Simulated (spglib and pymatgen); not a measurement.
# Cd$_{2}$TeSe: a form to analyse

An unreduced description of a crystal follows.

```yaml
crystal:
  lattice:
    - [0.00000, 0.00000, 6.32643]
    - [4.49985, 4.49985, 0.00000]
    - [-4.49985, 4.49985, 6.32643]
  atoms:
    - { symbol: Cd, position: [0.57005, 0.40242, 0.21001] }
    - { symbol: Cd, position: [0.10541, 0.90242, 0.21001] }
    - { symbol: Cd, position: [0.60541, 0.40242, 0.71001] }
    - { symbol: Cd, position: [0.07005, 0.90242, 0.71001] }
    - { symbol: Se, position: [0.58773, 0.65242, 0.96001] }
    - { symbol: Se, position: [0.08773, 0.15242, 0.46001] }
    - { symbol: Te, position: [0.08773, 0.15242, 0.96001] }
    - { symbol: Te, position: [0.58773, 0.65242, 0.46001] }
```

Determine the space group and list the independent atoms.

Tetragonal, point group -42m, Pearson symbol tP4; the primitive cell holds 4 atoms. Sites, in one of the equivalent choices of origin:

Space group P-4m2 (No. 115); a = 4.500 Å, b = 4.500 Å, c = 6.326 Å, α = 90.00°, β = 90.00°, γ = 90.00°

```json
[
 {"atom": "Cd", "site": "2g", "symmetry": "2mm.", "x": "0.0000", "y": "0.5000", "z": "0.2323"},
 {"atom": "Te", "site": "1d", "symmetry": "-4m2", "x": "0.0000", "y": "0.0000", "z": "0.5000"},
 {"atom": "Se", "site": "1b", "symmetry": "-4m2", "x": "0.5000", "y": "0.5000", "z": "0.0000"}
]
```

Structure: Materials Project mp-1226952, relaxed with DFT. Analysis: spglib and pymatgen, 0.01 Å.
